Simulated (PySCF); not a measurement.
Gas-phase reaction: 3 CH3CCl3 = 2 C2H3Cl + C2Cl4 + 3 HCl

Energies from PySCF, thermal terms from the rigid-rotor harmonic-oscillator model, ideal gas at 1 bar. † marks an energy on the PBE0/def2-TZVP geometry and frequencies; other levels use their own. MP2 and CCSD(T) freeze the core. 6-31G* has spherical d functions here. All species are closed-shell singlets. B3LYP is the form with VWN-RPA correlation. MP2 isn't extrapolated to the basis-set limit; its ΔH°(298 K) is 215.1 kJ in def2-SVP and 202.4 kJ in def2-TZVPP. CCSD(T) isn't extrapolated to the basis-set limit; its ΔH°(298 K) is 181.7 kJ in def2-SVP and 167.5 kJ in def2-TZVPP. The harmonic model lacks anharmonicity and excited electronic states, which grow with temperature; levels with a mode under 35 cm⁻¹ are left out. Internal rotation in CH3CCl3 is treated as a harmonic vibration of one conformer, which makes the entropy rough. Soft modes under 120 cm⁻¹ make the harmonic entropy rough for C2Cl4.

ΔH° and ΔS° at 298 K: B3LYP/6-31G* 198 kJ, 470 J/K; CCSD(T)/def2-SVP† 182 kJ, 470 J/K; HF/def2-TZVP† 103 kJ, 470 J/K; MP2/def2-SVP† 215 kJ, 470 J/K; MP2/def2-TZVPP† 202 kJ, 470 J/K.

### Question
With the heat capacities included, give log10 K (1 bar) at 500, 1000, 1600, 1800, 2000 K from B3LYP/6-31G*, CCSD(T)/def2-SVP†, HF/def2-TZVP†, MP2/def2-SVP†, MP2/def2-TZVPP†.

### Answer
```json
[
 {"T (K)": "500", "B3LYP/6-31G*": "3.9", "CCSD(T)/def2-SVP†": "5.6", "HF/def2-TZVP†": "13.8", "MP2/def2-SVP†": "2.1", "MP2/def2-TZVPP†": "3.4"},
 {"T (K)": "1000", "B3LYP/6-31G*": "14.2", "CCSD(T)/def2-SVP†": "14.9", "HF/def2-TZVP†": "19.1", "MP2/def2-SVP†": "13.2", "MP2/def2-TZVPP†": "13.9"},
 {"T (K)": "1600", "B3LYP/6-31G*": "17.7", "CCSD(T)/def2-SVP†": "18.2", "HF/def2-TZVP†": "20.7", "MP2/def2-SVP†": "17.1", "MP2/def2-TZVPP†": "17.5"},
 {"T (K)": "1800", "B3LYP/6-31G*": "18.3", "CCSD(T)/def2-SVP†": "18.7", "HF/def2-TZVP†": "21.0", "MP2/def2-SVP†": "17.7", "MP2/def2-TZVPP†": "18.1"},
 {"T (K)": "2000", "B3LYP/6-31G*": "18.8", "CCSD(T)/def2-SVP†": "19.1", "HF/def2-TZVP†": "21.2", "MP2/def2-SVP†": "18.3", "MP2/def2-TZVPP†": "18.6"}
]
```
